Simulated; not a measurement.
Molecule: SiF₃, net charge 1, singlet state. 
Geometry from a B3LYP-D3(BJ)/def2-TZVP optimisation:
```
Si
F 1 1.5226
F 1 1.5226 2 120.00
F 1 1.5226 2 120.00 3 180.00
```
Charge +1, spin multiplicity 1.

Basis-set convergence of Hartree-Fock and CCSD correlation energies (hartree) with the program. Valence correlation only, unless marked. No spin-orbit coupling. No relativistic terms.

```csv
basis,functions,E(HF),"E(corr, CCSD)"
cc-pV(D+d)Z,65,-587.06206,-0.64643
cc-pV(T+d)Z,129,-587.22413,-0.83947
cc-pV(Q+d)Z,229,-587.25815,-0.91100
```

Extrapolating the two largest sets (X = 3 and 4) as X^-3: E(corr) = (64·(-0.91100) - 27·(-0.83947))/37 = -0.9632 Eh, an estimate of the basis-set limit. The largest set recovers 94.6 % of it, the smallest 67.1 %.
